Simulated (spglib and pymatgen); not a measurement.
```cif
data_Hg4O16Re4
_chemical_formula_sum 'Re4 Hg4 O16'
_space_group_name_H-M_alt 'P21/c'
_space_group_IT_number 14
_space_group_name_Hall '-P 2ybc'
_cell_length_a 5.69014
_cell_length_b 5.07751
_cell_length_c 15.15468
_cell_angle_alpha 90.000
_cell_angle_beta 109.319
_cell_angle_gamma 90.000
loop_
_atom_site_label
_atom_site_type_symbol
_atom_site_symmetry_multiplicity
_atom_site_Wyckoff_symbol
_atom_site_fract_x
_atom_site_fract_y
_atom_site_fract_z
_atom_site_occupancy
Re1 Re 4 e 0.14321 0.14417 0.15574 1
Hg1 Hg 4 e 0.38997 0.17253 0.43899 1
O1 O 4 e 0.84407 0.01120 0.13586 1
O2 O 4 e 0.33149 0.07394 0.26934 1
O3 O 4 e 0.27747 0.01815 0.07672 1
O4 O 4 e 0.10896 0.48142 0.13871 1
```

### Question
Do the factor-group analysis of the Γ-point phonons.

### Answer
Point group 2/m, 24 atoms in the primitive cell, 72 modes. Γ = 18Ag + 18Bg + 18Au + 18Bu. Acoustic: Au + 2Bu. IR active: 17Au + 16Bu. Raman active: 18Ag + 18Bg. Silent: none. (Labels as in phonopy's character tables, standard setting.)

Structure: Materials Project mp-616597, relaxed with DFT. Worked out with spglib and pymatgen to 0.01 Å.
